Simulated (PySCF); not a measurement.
Gas-phase reaction: 2 GaCl₂ + 2 H = GaH₂Cl + GaCl₃

Computed with PySCF and rigid-rotor harmonic-oscillator thermochemistry at 1 bar. † marks an energy on the PBE0/def2-TZVP geometry and frequencies. MP2 freezes the core. Open shells (unrestricted): GaCl₂ (multiplicity 2), H (multiplicity 2); the rest are closed-shell singlets. Ga: all electrons, no relativistic terms. GaCl₂, GaH₂Cl: computed as isolated molecules; such fragments, hydroxides, amides, oligomers or adducts are transient or little studied in the gas. MP2 isn't extrapolated to the basis-set limit; its ΔH°(298 K) is -612.2 kJ in def2-SVP and -628.1 kJ in def2-TZVPP. The harmonic model lacks anharmonicity and excited electronic states, which grow with temperature; levels with a mode under 35 cm⁻¹ are left out. Soft modes under 120 cm⁻¹ make the harmonic entropy rough for GaCl₂.

ΔH° and ΔS° at 298 K: HF/def2-TZVP† -480 kJ, -244 J/K; M06-2X/def2-TZVP† -608 kJ, -244 J/K; MP2/def2-TZVPP† -628 kJ, -244 J/K; PBE0/def2-QZVP† -605 kJ, -244 J/K; r2SCAN/def2-TZVP† -611 kJ, -244 J/K; LDA/def2-TZVP† -671 kJ, -244 J/K.

Task: With the heat capacities included, give log10 K (1 bar) at 500, 600, 1200, 1400, 2000 K from HF/def2-TZVP†, M06-2X/def2-TZVP†, MP2/def2-TZVPP†, PBE0/def2-QZVP†, r2SCAN/def2-TZVP†, LDA/def2-TZVP†.

Result: 
| T (K) | HF/def2-TZVP† | M06-2X/def2-TZVP† | MP2/def2-TZVPP† | PBE0/def2-QZVP† | r2SCAN/def2-TZVP† | LDA/def2-TZVP† |
|---|---|---|---|---|---|---|
| 500 | 37.2 | 50.7 | 52.7 | 50.3 | 51.0 | 57.2 |
| 600 | 28.8 | 40.0 | 41.7 | 39.7 | 40.3 | 45.4 |
| 1200 | 7.7 | 13.3 | 14.1 | 13.1 | 13.4 | 16.0 |
| 1400 | 4.7 | 9.5 | 10.2 | 9.3 | 9.6 | 11.8 |
| 2000 | -0.8 | 2.6 | 3.1 | 2.5 | 2.7 | 4.2 |
